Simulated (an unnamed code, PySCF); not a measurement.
GeH3O4, SMILES [O][Ge]([OH])([OH])[OH] (connectivity only; charge and spin as stated), charge -1, multiplicity 1.

Coordinates come from a B3LYP-D3(BJ)/def2-SVPD optimisation. The spin state was assumed, not searched. The isomer is the one that the SMILES or the coordinates give; other isomers of the formula were not compared. One conformer was computed; it need not be the lowest.

Estimates of the vertical detachment energy (IE) of the anion in eV. Rows of orbital energies are one-electron estimates, which approximate functionals can put far too low.

```
level                                                            IE
-------------------------------------------------------------  ----
−ε(HOMO), −ε(LUMO), B3LYP/def2-SVPD (PySCF)                    1.93
−ε(HOMO), −ε(LUMO), PBE/def2-SVPD (PySCF)                       [?]
ΔSCF, PBE0/def2-SVPD (unnamed code), final states of multiplicity 2  4.21
ΔSCF, PBE/def2-SVPD (unnamed code), final states of multiplicity 2   4.20
```

Problem. Fill in the missing entries. (The exact figures need the calculation; the answer reports its results.)

Solution. 
- −ε(HOMO), −ε(LUMO), PBE/def2-SVPD (PySCF), IE: 0.68

Problem. What vertical singlet–triplet gap does ΔSCF give with PBE0/def2-SVPD (unnamed code) and with PBE/def2-SVPD (unnamed code)? (The exact figures need the calculation; the answer reports its results.)

Solution. 4.44 and 4.27 eV (triplet above singlet where positive).
